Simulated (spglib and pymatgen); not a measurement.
## K3ScSi2O7: a form to analyse

This cell was written in a non-standard basis with a shifted origin.

```cif
data_K6O14Sc2Si4
_chemical_formula_sum 'K6 O14 Sc2 Si4'
_space_group_name_H-M_alt 'P 1'
_space_group_IT_number 1
_cell_length_a 14.96440
_cell_length_b 5.68078
_cell_length_c 14.96440
_cell_angle_alpha 67.690
_cell_angle_beta 21.883
_cell_angle_gamma 79.058
loop_
_space_group_symop_operation_xyz
  'x, y, z'
loop_
_atom_site_label
_atom_site_type_symbol
_atom_site_fract_x
_atom_site_fract_y
_atom_site_fract_z
_atom_site_occupancy
K1 K 0.81040 0.54519 0.74054 1
K2 K 0.47707 0.06418 0.88822 1
K3 K 0.14373 0.05469 0.56438 1
K4 K 0.47707 0.37852 0.57388 1
K5 K 0.14373 0.55469 0.06438 1
K6 K 0.81040 0.23085 0.05488 1
O1 O 0.81040 0.88802 0.39771 1
O2 O 0.96865 0.88741 0.08182 1
O3 O 0.31881 0.56249 0.23166 1
O4 O 0.96865 0.36217 0.08182 1
O5 O 0.49389 0.57213 0.87186 1
O6 O 0.96865 0.04689 0.39710 1
O7 O 0.31881 0.72197 0.54694 1
O8 O 0.31881 0.03725 0.23166 1
O9 O 0.96865 0.57213 0.39710 1
O10 O 0.79357 0.03725 0.75690 1
O11 O 0.47707 0.72135 0.23105 1
O12 O 0.79357 0.72197 0.07218 1
O13 O 0.31881 0.24721 0.54694 1
O14 O 0.49389 0.88741 0.55658 1
Sc1 Sc 0.14373 0.80469 0.81438 1
Sc2 Sc 0.14373 0.30469 0.31438 1
Si1 Si 0.81040 0.76707 0.51866 1
Si2 Si 0.47707 0.84230 0.11010 1
Si3 Si 0.47707 0.60040 0.35200 1
Si4 Si 0.81040 0.00897 0.27676 1
```

**Question.** What is the symmetry of this crystal? Give space group, standard cell and sites.

**Answer.** Hexagonal, point group 6/mmm, Pearson symbol hP26; the primitive cell holds 26 atoms. Sites, in one of the equivalent choices of origin:

Space group P6₃/mmc (No. 194); a = b = 5.681 Å, c = 13.844 Å, α = β = 90.00°, γ = 120.00°

| atom | site | symmetry | x | y | z |
|---|---|---|---|---|---|
| K | 4f | 3m. | 0.3333 | 0.6667 | 0.0928 |
| K | 2b | -6m2 | 0.0000 | 0.0000 | 0.2500 |
| Sc | 2a | -3m. | 0.0000 | 0.0000 | 0.0000 |
| Si | 4f | 3m. | 0.6667 | 0.3333 | 0.1291 |
| O | 12k | .m. | 0.3502 | 0.1751 | 0.0924 |
| O | 2d | -6m2 | 0.6667 | 0.3333 | 0.2500 |

The structure is the DFT-relaxed one (GGA, GGA+U or r2SCAN) of Materials Project entry mp-557577. Analysis: spglib and pymatgen, 0.01 Å.
